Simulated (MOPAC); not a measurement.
Input file for MOPAC: PM3 on BH3OSe (SMILES OB[SeH]), a point of a bond scan (R = 1.156 Å).

```
PM3 1SCF PRECISE CHARGE=0 THREADS=1
BH3OSe

B     -0.63772716 1     0.64428711 1    -0.86271898 1
H     -1.32555896 1     0.17458049 1    -1.71068208 1
O     -0.51682332 1     1.98782025 1    -0.80303448 1
H      0.16272439 1     2.39385544 1     0.03882750 1
Se     0.22537263 1    -0.64587293 1     0.33452175 1
H      0.93664535 1     0.33491859 1     1.17629622 1
```

Output:

```
*******************************************************************************
 **                                                                           **
 **                              MOPAC v23.2.5                                **
 **                                                                           **
 *******************************************************************************
 ** MOPAC's Digital Object Identifier: https://doi.org/10.5281/zenodo.6511958 **
 **                                                                           **
 ** Please cite the open-source release paper for use of this MOPAC version:  **
 ** J. E. Moussa and J. J. P. Stewart (2026)                                  **
 ** MOPAC: An open-source semiempirical molecular orbital program             **
 ** J. Open Source Softw., 11(119), 8025, https://doi.org/10.21105/joss.08025 **
 *******************************************************************************

                              PM3 CALCULATION RESULTS

 *******************************************************************************
 *  PM3        - The PM3 Hamiltonian to be used
 *
 *
 *
 *                 CHARGE ON SYSTEM = 0
 *
 *
 *
 *  PRECISE    - TIGHTER CRITERIA TO BE USED
 *  1SCF       - DO 1 SCF AND THEN STOP
 *  THREADS=1  - MULTI-THREADING NOT USED
 *  T=         - A TIME OF 172800.0 SECONDS REQUESTED
 *  DUMP=N     - RESTART FILE WRITTEN EVERY 7200.0 SECONDS REQUESTED
 *******************************************************************************
PM3 1SCF PRECISE CHARGE=0 THREADS=1
 BH3OSe

   ATOM   CHEMICAL          X               Y               Z
  NUMBER   SYMBOL      (ANGSTROMS)     (ANGSTROMS)     (ANGSTROMS)

     1       B         -0.63772716  *   0.64428711  *  -0.86271898  *
     2       H         -1.32555896  *   0.17458049  *  -1.71068208  *
     3       O         -0.51682332  *   1.98782025  *  -0.80303448  *
     4       H          0.16272439  *   2.39385544  *   0.03882750  *
     5      Se          0.22537263  *  -0.64587293  *   0.33452175  *
     6       H          0.93664535  *   0.33491859  *   1.17629622  *



          CARTESIAN COORDINATES

    NO.       ATOM           X           Y           Z

     1         B         -0.6377      0.6443     -0.8627
     2         H         -1.3256      0.1746     -1.7107
     3         O         -0.5168      1.9878     -0.8030
     4         H          0.1627      2.3939      0.0388
     5        Se          0.2254     -0.6459      0.3345
     6         H          0.9366      0.3349      1.1763

  H: (PM3): J. J. P. STEWART, J. COMP. CHEM. 10, 209 (1989).
  B: (PM3): J. J. P. STEWART, J. MOL. MOD., 10, 155-164 (2004)
  O: (PM3): J. J. P. STEWART, J. COMP. CHEM. 10, 209 (1989).
 Se: (PM3): J. J. P. STEWART, J. COMP. CHEM. 12, 320-341 (1991).

           Empirical Formula: H3 O B Se  =     6 atoms



      MOLECULAR POINT GROUP   :   Cs


      RHF CALCULATION, NO. OF DOUBLY OCCUPIED LEVELS = 9


 -------------------------------------------------------------------------------
 PM3 1SCF PRECISE CHARGE=0 THREADS=1
 BH3OSe



     1SCF WAS SPECIFIED, SO BFGS WAS NOT USED
     SCF FIELD WAS ACHIEVED


                              PM3 CALCULATION
                                                       MOPAC v23.2.5 Linux




          FINAL HEAT OF FORMATION =        -54.45998 KCAL/MOL =    -227.86054 KJ/MOL


          COSMO AREA              =         97.75 SQUARE ANGSTROMS
          COSMO VOLUME            =         82.07 CUBIC ANGSTROMS

          IONIZATION POTENTIAL    =          9.985265 EV
          HOMO LUMO ENERGIES (EV) =         -9.985 -0.689
          NO. OF FILLED LEVELS    =          9
          MOLECULAR WEIGHT        =        108.7931         POINT GROUP:  Cs

          MOLECULAR DIMENSIONS (Angstroms)

            Atom       Atom       Distance
            H     6    H     2     3.67123
           Se     5    H     4     3.05158
            H     4    B     1     0.00000


          SCF CALCULATIONS        =          1





   ATOM   CHEMICAL          X               Y               Z
  NUMBER   SYMBOL      (ANGSTROMS)     (ANGSTROMS)     (ANGSTROMS)

     1       B         -0.63772716  *   0.64428711  *  -0.86271898  *
     2       H         -1.32555896  *   0.17458049  *  -1.71068208  *
     3       O         -0.51682332  *   1.98782025  *  -0.80303448  *
     4       H          0.16272439  *   2.39385544  *   0.03882750  *
     5      Se          0.22537263  *  -0.64587293  *   0.33452175  *
     6       H          0.93664535  *   0.33491859  *   1.17629622  *

                             CARTESIAN COORDINATES

   1    B       -0.637727160     0.644287110    -0.862718980
   2    H       -1.325558960     0.174580490    -1.710682080
   3    O       -0.516823320     1.987820250    -0.803034480
   4    H        0.162724390     2.393855440     0.038827500
   5   Se        0.225372630    -0.645872930     0.334521750
   6    H        0.936645350     0.334918590     1.176296220


           Empirical Formula: H3 O B Se  =     6 atoms



      MOLECULAR POINT GROUP   :   Cs


                  EIGENVALUES
 -37.84160 -22.74533 -20.22543 -16.55575 -15.69988 -15.04744 -12.61080 -10.60239
  -9.98527  -0.68896   0.09477   0.62403   1.46841   3.76966   4.55601


              NET ATOMIC CHARGES AND DIPOLE CONTRIBUTIONS

  ATOM NO.   TYPE          CHARGE      No. of ELECS.   s-Pop       p-Pop
    1          B          -0.199212        3.1992     1.05878     2.14043
    2          H           0.123471        0.8765     0.87653
    3          O          -0.129749        6.1297     1.73931     4.39044
    4          H           0.207208        0.7928     0.79279
    5         Se           0.020114        5.9799     1.84312     4.13677
    6          H          -0.021832        1.0218     1.02183
 DIPOLE           X         Y         Z       TOTAL
 POINT-CHG.     0.232     0.533     0.259     0.636
 HYBRID         0.545     1.772     0.573     1.940
 SUM            0.777     2.305     0.832     2.571


          ATOMIC ORBITAL ELECTRON POPULATIONS

     Atom    s        px        py        pz
    1  B   1.05878   0.64766   0.73208   0.76069
    2  H   0.87653
    3  O   1.73931   1.51892   1.42054   1.45098
    4  H   0.79279
    5 Se   1.84312   1.55959   1.21395   1.36323
    6  H   1.02183

 **********************
 *                    *
 * JOB ENDED NORMALLY *
 *                    *
 **********************




 == MOPAC DONE ==
```

The run finished.

Cost: roughly 0.020 core-seconds.
